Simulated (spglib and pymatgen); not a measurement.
NaSb(PS₃)₂ structure problem

An unreduced description of a crystal follows.

```yaml
crystal:
  lattice:
    - [6.64295, 0.00000, 0.00000]
    - [0.56757, 0.00000, -9.58699]
    - [-0.56757, 7.70284, 9.58699]
  atoms:
    - { symbol: Na, position: [0.01295, 0.69726, 0.32579] }
    - { symbol: Na, position: [0.40751, 0.18270, 0.82579] }
    - { symbol: P, position: [0.51598, 0.52031, 0.34195] }
    - { symbol: P, position: [0.40009, 0.17196, 0.12645] }
    - { symbol: P, position: [0.90448, 0.39197, 0.84195] }
    - { symbol: P, position: [0.02037, 0.30932, 0.62645] }
    - { symbol: S, position: [0.76511, 0.47209, 0.41942] }
    - { symbol: S, position: [0.84490, 0.11075, 0.74286] }
    - { symbol: S, position: [0.30257, 0.69226, 0.52808] }
    - { symbol: S, position: [0.36793, 0.09157, 0.24088] }
    - { symbol: S, position: [0.61904, 0.97214, 0.93492] }
    - { symbol: S, position: [0.57556, 0.60335, 0.24286] }
    - { symbol: S, position: [0.11789, 0.59228, 0.02808] }
    - { symbol: S, position: [0.27811, 0.12787, 0.53281] }
    - { symbol: S, position: [0.05253, 0.61857, 0.74088] }
    - { symbol: S, position: [0.14235, 0.16613, 0.03281] }
    - { symbol: S, position: [0.80142, 0.12608, 0.43492] }
    - { symbol: S, position: [0.65535, 0.59513, 0.91942] }
    - { symbol: Sb, position: [0.52255, 0.42372, 0.54334] }
    - { symbol: Sb, position: [0.89791, 0.89134, 0.04334] }
```

Q: Find the space group, the conventional cell and the occupied Wyckoff positions.

A: Monoclinic, point group 2, Pearson symbol mP20; the primitive cell holds 20 atoms. Sites, in one of the equivalent choices of origin:

Space group P2₁ (No. 4); a = 6.643 Å, b = 7.703 Å, c = 9.604 Å, α = 90.00°, β = 93.39°, γ = 90.00°

```csv
atom,site,symmetry,x,y,z
Na,2a,1,0.3027,0.0348,0.4927
Sb,2a,1,0.1877,0.7524,0.0162
P,2a,1,0.3101,0.3355,0.1813
P,2a,1,0.1942,0.5510,0.3142
S,2a,1,0.6577,0.9499,0.0135
S,2a,1,0.0549,0.1284,0.8115
S,2a,1,0.1347,0.4519,0.4963
S,2a,1,0.4077,0.7371,0.3000
S,2a,1,0.0912,0.1439,0.1730
S,2a,1,0.5679,0.2418,0.2691
```

The structure is the DFT-relaxed one (GGA, GGA+U or r2SCAN) of Materials Project entry mp-561303. (spglib and pymatgen; tolerance 0.01 Å.)
